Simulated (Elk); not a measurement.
# CdCo3N: spin-resolved bands and density of states

Aim: the bands and densities of states of CdCo3N in the lowest state of several starts.

Method: PBE; all-electron APW+lo, Dirac cores, scalar-relativistic bands, in Elk 11.2.3 (patched build).

## Step 1: Starting point

The structure is cubic, space group Pm-3m (No. 221). The conventional cell has a = 3.842 Å, b = 3.842 Å, c = 3.842 Å, α = 90.00°, β = 90.00°, γ = 90.00°. Nearest to Cd lie 12 Co at 2.72 Å. Co has 2 N at 1.92 Å nearest. Nearest to N lie 6 Co at 1.92 Å. Farther neighbours and most contacts between anions are not listed.

## Step 2: The magnetic state

Bands and densities of states are read from a converged potential, so the magnetic state comes first.

This is the lowest of the starts that converged (ferro +++).

The last three numbers of an atom's line are a seed field in its sphere. It points against the wanted moment and shrinks by the factor reducebf each loop.

elk.in

```
tasks
  0

xctype
  20

rgkmax
  7.0

nempty
  12

swidth
  0.005

reducebf
  0.5

epsengy
  1e-05

maxscl
  100

lmaxi
  2

spinpol
  .true.

sppath
  './'

avec
  7.26013879820 0.00000000000 0.00000000000
  0.00000000000 7.26013879820 0.00000000000
  0.00000000000 0.00000000000 7.26013879820

atoms
  3
  'Cd.in'
  1
  0.0000000000 0.0000000000 0.0000000000   0.000000 0.000000 0.000000
  'Co.in'
  3
  0.0000000000 0.5000000000 0.5000000000   0.000000 0.000000 -0.100000
  0.5000000000 0.0000000000 0.5000000000   0.000000 0.000000 -0.100000
  0.5000000000 0.5000000000 0.0000000000   0.000000 0.000000 -0.100000
  'N.in'
  1
  0.5000000000 0.5000000000 0.5000000000   0.000000 0.000000 0.000000

ngridk
  6 6 6
```

Launch:

```sh
$ OMP_NUM_THREADS=4 elk
```

Numbers of over 12 decimals in the logs are rounded to 6 here.

Output:

```text
Warning(gndstate): core states of species 1 leak from the muffin-tin :   0.2473497505E-03
Warning(gndstate): core states of species 2 leak from the muffin-tin :   0.2871180900E-02

--- INFO.OUT ---
┌─────────────────────────┐
│ Elk code version 11.2.3 │
└─────────────────────────┘

All units are atomic (Hartree, Bohr, etc.)

┌─────────────────────────────────────────────────┐
│ Ground-state run starting from atomic densities │
└─────────────────────────────────────────────────┘

Lattice vectors :
   7.260138798       0.000000000       0.000000000
   0.000000000       7.260138798       0.000000000
   0.000000000       0.000000000       7.260138798

Species : 1 (Cd)
 parameters loaded from : Cd.in
 name : cadmium
 nuclear charge    :   -48.00000000
 electronic charge :    48.00000000
 atomic mass :    204912.7176
 muffin-tin radius :    2.600000000
 number of radial points in muffin-tin :   1193
 inner part over the whole radius :   0.9972693929E-02
 number on inner part of muffin-tin    :    850
 approximate nuclear radius :   0.8708852602E-04
 number of mesh points to nuclear radius :    426
 atomic positions (lattice), magnetic fields (Cartesian) :
  1 :   0.00000000  0.00000000  0.00000000    0.00000000  0.00000000  0.00000000

Species : 2 (Co)
 parameters loaded from : Co.in
 name : cobalt
 nuclear charge    :   -27.00000000
 electronic charge :    27.00000000
 atomic mass :    107428.6517
 muffin-tin radius :    2.045753942
 number of radial points in muffin-tin :    993
 inner part over the whole radius :   0.9999440193E-02
 number on inner part of muffin-tin    :    698
 approximate nuclear radius :   0.7243775530E-04
 number of mesh points to nuclear radius :    337
 atomic positions (lattice), magnetic fields (Cartesian) :
  1 :   0.00000000  0.50000000  0.50000000    0.00000000  0.00000000 -0.10000000
  2 :   0.50000000  0.00000000  0.50000000    0.00000000  0.00000000 -0.10000000
  3 :   0.50000000  0.50000000  0.00000000    0.00000000  0.00000000 -0.10000000

Species : 3 (N)
 parameters loaded from : N.in
 name : nitrogen
 nuclear charge    :   -7.000000000
 electronic charge :    7.000000000
 atomic mass :    25532.65216
 muffin-tin radius :    1.534315457
 number of radial points in muffin-tin :    593
 inner part over the whole radius :   0.9930328995E-02
 number on inner part of muffin-tin    :    405
 approximate nuclear radius :   0.4939692610E-04
 number of mesh points to nuclear radius :    171
 atomic positions (lattice), magnetic fields (Cartesian) :
  1 :   0.50000000  0.50000000  0.50000000    0.00000000  0.00000000  0.00000000

Total number of atoms per unit cell :    5
Total muffin-tin volume :    196.3414967
 ratio of muffin-tin to unit cell volume :   0.5130708331

Spin treatment :
 spin-polarised
 global magnetic field (Cartesian) :    0.000000000       0.000000000       0.000000000
 collinear magnetisation in z-direction

Number of Bravais lattice symmetries :   48
Number of crystal symmetries         :   48
Crystal has inversion symmetry
Real symmetric eigensolver will be used

k-point grid :      6     6     6
k-point offset :    0.000000000       0.000000000       0.000000000
k-point set is reduced with full crystal symmetry group
Total number of k-points :       20

Muffin-tin radius times maximum |G+k| :    7.000000000
 using average radius
Maximum |G+k| for APW functions       :    3.407461097
Maximum (1/2)|G+k|²                   :    5.805395564
Maximum |G| for potential and density :    12.00000000
Constant for pseudocharge density :    8
 order of it for each species :   15  15  15
 order of it for pair densities of each species (exact exchange by exxq0 0: 15) :   15   9   4
Radial integration step length :    1

G-vector grid sizes :     28    28    28
Number of G-vectors :    11075

Maximum angular momentum used for
 APW functions            :    8
 outer part of muffin-tin :    6
 inner part of muffin-tin :    2

Number of empty states         :     60
Total number of valence states :    190
Total number of core states    :     68

Third-order local-orbitals added for an l without core states : T
Total number of local-orbitals :     91

Exchange-correlation functional :     20     0     0
 Perdew-Burke-Ernzerhof, Phys. Rev. Lett. 77, 3865 (1996)
 gradient requirement :    1
 generalised gradient approximation (GGA)

Smearing type :    3
 Fermi-Dirac
Smearing width :   0.5000000000E-02
Effective electronic temperature (K) :    1578.875124

Mixing type :    3
 Broyden mixing, J. Phys. A: Math. Gen. 17, L317 (1984)

Kohn-Sham potential initialised from atomic data

┌──────────────────────────────┐
│ Self-consistent loop started │
└──────────────────────────────┘

┌─────────────────┐
│ Loop number : 1 │
└─────────────────┘

Energies :
 Fermi                       :     0.218544
 sum of occupied eigenvalues :     -5801.7679462108
 electron kinetic            :      10162.296029162
 core electron kinetic       :      9563.3321762187
 Coulomb                     :     -19653.421079616
 Coulomb potential           :     -15513.283365574
 nuclear-nuclear             :     -1419.1641399658
 electron-nuclear            :     -21000.929852896
 Hartree                     :      2766.6729132452
 Madelung                    :     -11896.779396829
 xc potential                :     -450.49547149146
 xc effective B-field        :    -0.175048
 external B-field            :      0.000000
 exchange                    :     -334.39762529291
 correlation                 :     -6.661941
 electron entropic           :    -0.12608444802160E-01
 total energy                :     -9832.1972253580
 (external B-field energy excluded from total)

Density of states at Fermi energy :    159.6071509
 (states/Hartree/unit cell)

Estimated indirect band gap :   0.9355361152E-03
 from k-point 4 to k-point 3
Estimated direct band gap   :   0.1321298553E-02
 at k-point 4

Charges :
 core                        :    68.00000000
 valence                     :    68.00000000
 interstitial                :    6.904762622
 muffin-tins (core leakage)
  species : 1 (Cd)
   atom 1                    :    46.36545120     (  0.2704952570E-03)
  species : 2 (Co)
   atom 1                    :    25.46515054     (  0.2895602526E-02)
   atom 2                    :    25.46515054     (  0.2895602526E-02)
   atom 3                    :    25.46515054     (  0.2895602526E-02)
  species : 3 (N)
   atom 1                    :    6.334334576     (  0.2795088453E-05)
 total in muffin-tins        :    129.0952374
 total calculated charge     :    135.9903593
 total charge                :    136.0000000
 error                       :   0.9640677452E-02

Moments :
 interstitial                :  -0.2963771498
 muffin-tins
  species : 1 (Cd)
   atom 1                    :  -0.1235679949
  species : 2 (Co)
   atom 1                    :    1.622730252
   atom 2                    :    1.622730252
   atom 3                    :    1.622730252
  species : 3 (N)
   atom 1                    :   0.8878488787E-02
 total in muffin-tins        :    4.753501249
 total moment                :    4.457124099

[... earlier loops left out ...]

┌──────────────────┐
│ Loop number : 21 │
└──────────────────┘

Energies :
 Fermi                       :     0.342055
 sum of occupied eigenvalues :     -5787.7222313303
 electron kinetic            :      10164.082693763
 core electron kinetic       :      9563.0525450650
 Coulomb                     :     -19654.430567054
 Coulomb potential           :     -15508.323051565
 nuclear-nuclear             :     -1419.1641399658
 electron-nuclear            :     -21007.783214593
 Hartree                     :      2772.5167875045
 Madelung                    :     -11900.269041272
 xc potential                :     -443.39525833797
 xc effective B-field        :    -0.86615550127261E-01
 external B-field            :      0.000000
 exchange                    :     -334.13556284287
 correlation                 :     -6.679153
 electron entropic           :    -0.10815062172957E-01
 total energy                :     -9831.1734039737
 (external B-field energy excluded from total)

Density of states at Fermi energy :    129.6106206
 (states/Hartree/unit cell)

Estimated indirect band gap :   0.1278110852E-02
 from k-point 4 to k-point 17
Estimated direct band gap   :   0.3917468323E-02
 at k-point 8

Charges :
 core                        :    68.00000000
 valence                     :    68.00000000
 interstitial                :    7.150863444
 muffin-tins (core leakage)
  species : 1 (Cd)
   atom 1                    :    46.92326128     (  0.2473497505E-03)
  species : 2 (Co)
   atom 1                    :    25.39043283     (  0.2871180900E-02)
   atom 2                    :    25.39043283     (  0.2871180900E-02)
   atom 3                    :    25.39043283     (  0.2871180900E-02)
  species : 3 (N)
   atom 1                    :    5.754576792     (  0.2822892703E-05)
 total in muffin-tins        :    128.8491366
 total calculated charge     :    135.9904670
 total charge                :    136.0000000
 error                       :   0.9533030954E-02

Moments :
 interstitial                :  -0.7775249800E-01
 muffin-tins
  species : 1 (Cd)
   atom 1                    :  -0.6042588391E-01
  species : 2 (Co)
   atom 1                    :    1.100953491
   atom 2                    :    1.100953491
   atom 3                    :    1.100953491
  species : 3 (N)
   atom 1                    :   0.7390537901E-01
 total in muffin-tins        :    3.316339967
 total moment                :    3.238587469

┌──────────────────────────────┐
│ Self-consistent loop stopped │
└──────────────────────────────┘

Warning : core states of species 1 leak from the muffin-tin :   0.2473497505E-03

Warning : core states of species 2 leak from the muffin-tin :   0.2871180900E-02

Wrote STATE.OUT
```

Elapsed: 2 min, on 4 threads of Arm Neoverse V1, shared host; peak memory 0.43 GiB; 7.9 min of CPU time.

Spin moment in the muffin-tin sphere by atom:

| atom | spin moment in the muffin-tin sphere (μB) |
| --- | --- |
| Cd1 | -0.06 |
| Co2 | 1.10 |
| Co3 | 1.10 |
| Co4 | 1.10 |
| N5 | 0.07 |

Read from the output:

```
density of states at the Fermi level : 4.763 states/eV/cell
moment between the spheres           : -0.07775 μB
magnetization                        : 3.239 μB
final state                          : ferromagnetic
```

## Step 3: Bands and density of states

The potential is kept. Point names follow a standard table for this cell's lattice and can differ from other conventions. The density of states is interpolated from the levels on the mesh (so its value at the Fermi level can differ from the smeared one of the ground-state run), and the bands are solved anew along a path of special points.

elk.in

```
tasks
  10
  20
  15
  33
  73

xctype
  20

rgkmax
  7.0

nempty
  12

swidth
  0.005

reducebf
  0.5

epsengy
  1e-05

maxscl
  100

lmaxi
  2

spinpol
  .true.

sppath
  './'

avec
  7.26013879820 0.00000000000 0.00000000000
  0.00000000000 7.26013879820 0.00000000000
  0.00000000000 0.00000000000 7.26013879820

atoms
  3
  'Cd.in'
  1
  0.0000000000 0.0000000000 0.0000000000   0.000000 0.000000 0.000000
  'Co.in'
  3
  0.0000000000 0.5000000000 0.5000000000   0.000000 0.000000 -0.000100
  0.5000000000 0.0000000000 0.5000000000   0.000000 0.000000 -0.000100
  0.5000000000 0.5000000000 0.0000000000   0.000000 0.000000 -0.000100
  'N.in'
  1
  0.5000000000 0.5000000000 0.5000000000   0.000000 0.000000 0.000000

ngridk
  6 6 6

wplot
  300 60 1
  -0.35000 0.25000

plot1d
  7 84
  0.00000000 0.00000000 0.00000000
  0.00000000 0.50000000 0.00000000
  0.50000000 0.50000000 0.00000000
  0.00000000 0.00000000 0.00000000
  0.50000000 0.50000000 0.50000000
  0.00000000 0.50000000 0.00000000
  0.50000000 0.50000000 0.50000000

plot3d
  0 0 0
  1 0 0
  0 1 0
  0 0 1
  20 20 20
```

Launch:

```sh
$ OMP_NUM_THREADS=4 elk
```

Output:

```text
┌─────────────────────────────────┐
│ Elk code version 11.2.3 started │
└─────────────────────────────────┘

Info(readinput): the functional depends on the density's gradient
 muffin-tin radial points multiplied by    2.00000
 (not where nrmtscf is given)

┌───────────────────┐
│ Current task : 10 │
└───────────────────┘
Info(checkmt): changed muffin-tin radius of species 2 (Co) from   2.4000 to   2.0458
Info(checkmt): changed muffin-tin radius of species 3 (N) from   1.8000 to   1.5343

Info(writedos):
 Total density of states written to TDOS.OUT

 Partial density of states written to PDOS_Sss_Aaaaa.OUT
 for all species and atoms

 Spin-quantisation axis :    0.000000000       0.000000000       1.000000000

 Eigenvalues of a random matrix symmetrised with the site
 symmetries in the Yₗₘ basis written to ELMIREP.OUT for all
 species and atoms. Degenerate eigenvalues correspond to
 irreducible representations of each site symmetry group

 Interstitial density of states written to IDOS.OUT

 Fermi energy is at zero in plots

 DOS units are states/Hartree/unit cell

┌───────────────────┐
│ Current task : 20 │
└───────────────────┘

Info(bandstr):
 Band structure plot written to BAND.OUT

 Fermi energy is at zero in plot

 Vertex location lines written to BANDLINES.OUT

┌───────────────────┐
│ Current task : 15 │
└───────────────────┘

Info(writelsj):
 muffin-tin L, S and J expectation values written to LSJ.OUT

┌───────────────────┐
│ Current task : 33 │
└───────────────────┘

Info(rhoplot): 3D density plot written to RHO3D.OUT

┌───────────────────┐
│ Current task : 73 │
└───────────────────┘

Info(vecplot):
 3D magnetisation density written to MAG3D.OUT

┌──────────────────┐
│ Elk code stopped │
└──────────────────┘
```

Run time: 76 s. Hardware: 4 threads; peak memory 0.65 GiB.

The electronic bands at the labelled points (eV, zero at the Fermi level; # counts the bands kept):

```
          point  up #21  up #22  up #23  up #24  down #18  down #19  down #20  down #21
              Γ   -0.92   -0.92   -0.61    1.55     -0.28     -0.28      0.57      0.57
0.45 of the way   -0.88   -0.88   -0.80    1.85     -0.47     -0.34      0.44      0.50
              X   -0.93   -0.81   -0.81    1.72     -0.50     -0.43     -0.01      0.40
0.45 of the way   -1.14   -0.47   -0.42    1.62     -0.25     -0.16     -0.10      0.08
              M   -0.33   -0.33   -0.18   -0.13     -0.43     -0.31     -0.21      0.52
        halfway   -1.05   -0.57   -0.41    1.77     -0.27     -0.25      0.13      0.25
              Γ   -0.92   -0.92   -0.61    1.55     -0.28     -0.28      0.57      0.57
        halfway   -0.78   -0.09   -0.09    1.97     -0.37     -0.23     -0.23      0.58
              R   -0.87   -0.87   -0.87    1.06     -1.17     -0.10     -0.10      0.49
        halfway   -0.95   -0.62    0.50    1.80     -0.56     -0.13     -0.12      0.40
              X   -0.93   -0.81   -0.81    1.72     -0.50     -0.43     -0.01      0.40
0.47 of the way   -0.96   -0.64    0.41    1.93     -0.49     -0.15     -0.15      0.39
              R   -0.87   -0.87   -0.87    1.06     -1.17     -0.10     -0.10      0.49
```

The density of states has structure finer than the step of the table below, so its rows give means over 0.5 eV, whole bins alone (the curve runs from -9.52 to 6.75 eV). Peaks (eV: height): up -8.65: 13.3, -3.10: 4.81, -1.63: 5.52, -1.14: 9.72; down -8.71: 13.8, -0.82: 7.23, -0.27: 6.86, 0.76: 4.56; Cd1 d up -8.65: 12.0; Cd1 d down -8.71: 12.3; Co2 d up -3.05: 1.12, -1.63: 1.63, -1.14: 2.98, -0.44: 1.02.

The density of states by energy, zero at the Fermi level; means over each step; 7 of 8 lines; values in states/eV/cell:

```
energy (eV)      up    down  Cd1 d up  Cd1 d down  Co2 d up  Co2 d down  N5 p up
       -9.0    3.53    3.71      2.88        3.13    0.0279      0.0202   0.0900
       -8.5    6.45    6.28      5.85        5.74    0.0270      0.0204   0.0386
       -8.0   0.275  0.0186    0.0646      0.0104    0.0110      2.9e-4   0.0619
       -7.5    2.29    2.03     0.291       0.226     0.109      0.0720    0.527
       -7.0   0.808   0.942    0.0759      0.0848    0.0574      0.0575    0.247
       -6.5    1.01   0.744    0.0493      0.0406    0.0704      0.0421    0.325
       -6.0    1.18    1.23    0.0473      0.0444    0.0818      0.0691    0.410
       -5.5    1.07   0.917    0.0333      0.0327    0.0802      0.0468    0.331
       -5.0    1.35    1.62    0.0229      0.0343     0.142       0.132    0.100
       -4.5  0.0659   0.504    5.0e-4     0.00580   0.00789      0.0467   7.1e-4
       -4.0   0.246  0.0606   0.00319      7.8e-4    0.0386     0.00719  0.00544
       -3.5    1.92   0.347    0.0273     0.00546     0.383      0.0474   0.0318
       -3.0    4.28    1.23    0.0605      0.0169      1.02       0.194   0.0412
       -2.5    3.29    2.21    0.0666      0.0304     0.874       0.432   0.0125
       -2.0    4.40    3.07    0.0570      0.0499      1.22       0.677   0.0431
       -1.5    4.13    2.62    0.0464      0.0594      1.22       0.696   0.0229
       -1.0    5.69    5.38    0.0606      0.0835      1.75        1.50   0.0262
       -0.5    2.82    3.75   0.00656      0.0511     0.763        1.11    0.178
        0.0    1.08    3.59    0.0108      0.0383     0.261        1.08    0.105
        0.5   0.272    3.15   0.00391     0.00449    0.0558       0.952   0.0241
        1.0   0.499    2.47   0.00894     0.00518    0.0982       0.678   0.0408
        1.5   0.611   0.405   0.00786     0.00379     0.110      0.0937   0.0575
        2.0    1.05   0.728   0.00819     0.00815     0.191       0.153    0.116
        2.5    1.16    1.22    0.0109     0.00897     0.175       0.237    0.130
        3.0    1.11    1.38    0.0143      0.0113     0.137       0.229    0.137
        3.5   0.898    1.17    0.0119      0.0149    0.0937       0.167    0.133
        4.0   0.520   0.930   0.00715      0.0121    0.0464       0.108   0.0650
        4.5   0.416   0.464   0.00816     0.00707    0.0280      0.0443   0.0271
        5.0   0.869   0.605    0.0370      0.0175    0.0522      0.0487   0.0476
        5.5   0.676   0.935    0.0290      0.0444    0.0368      0.0590   0.0407
        6.0  0.0703   0.271   0.00139     0.00809   0.00542      0.0209  0.00465
```

## Step 4: Outcome

```yaml
state: ferromagnetic
largest_moment: 1.10 μB
```

**Reading.** Right at the Fermi level (the table gives means over its steps) the density of states is 1.1 states/eV a cell for spin up and 3.7 for spin down. Within the window shown, the centres of the Co2 d states of the two spins lie 1.0 eV apart, a rough measure of the splitting of the spins. The state is the lowest of the starts that converged; no opposed start was among them. These are Kohn–Sham levels without spin–orbit coupling. With a GGA and lmaxo under 10 this build's totals carry angular errors that reach some ten meV an atom in oxides, so smaller differences are in doubt.

[Logs and program files are shortened in this print: banners, set-up blocks, solver, clock and traceback lines can be left out without a mark of their own.]

[Logs are printed without paths, hosts, clocks, repeated set-up lines and the standing remarks that a program may print on its own settings, such as how far it seeks lower states.]

[Hosts, paths, dates, database ids (printed as entryN), source tags and the programs' standing remarks are cut or masked in the printed files.]

[Where a cell is said to come from a database of computed structures, the database is the Materials Project.]
